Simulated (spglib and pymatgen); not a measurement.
## Rb3Lu(PO4)2: one structure

```
CELL_PARAMETERS angstrom
      5.61421     0.00000     0.00000
     -2.80710     4.86205     0.00000
      0.00000     0.00000     8.05688
ATOMIC_POSITIONS crystal
  Rb 0.00000 0.00000 0.50000
  Rb 0.33333 0.66667 0.25546
  Rb 0.66667 0.33333 0.74454
  Lu 0.00000 0.00000 0.00000
  P  0.33333 0.66667 0.77989
  P  0.66667 0.33333 0.22011
  O  0.63270 0.81635 0.84541
  O  0.36730 0.18365 0.15459
  O  0.18365 0.81635 0.84541
  O  0.81635 0.18365 0.15459
  O  0.18365 0.36730 0.84541
  O  0.81635 0.63270 0.15459
  O  0.33333 0.66667 0.59205
  O  0.66667 0.33333 0.40795
```

### Question
Give it as an XYZ file.

### Answer

```xyz
14
Lattice="5.6142 0.0000 0.0000 -2.8071 4.8620 0.0000 0.0000 0.0000 8.0569" Properties=species:S:1:pos:R:3 pbc="T T T"
Rb     0.0000     0.0000     4.0284
Rb     0.0000     3.2414     2.0582
Rb     2.8071     1.6207     5.9987
Lu     0.0000     0.0000     0.0000
P      0.0000     3.2414     6.2835
P      2.8071     1.6207     1.7734
O      1.2605     3.9691     6.8114
O      1.5466     0.8929     1.2455
O     -1.2605     3.9691     6.8114
O      4.0676     0.8929     1.2455
O      0.0000     1.7858     6.8114
O      2.8071     3.0762     1.2455
O      0.0000     3.2414     4.7701
O      2.8071     1.6207     3.2868
```

Structure: Materials Project mp-1103735, relaxed with DFT. (spglib and pymatgen; tolerance 0.01 Å.)
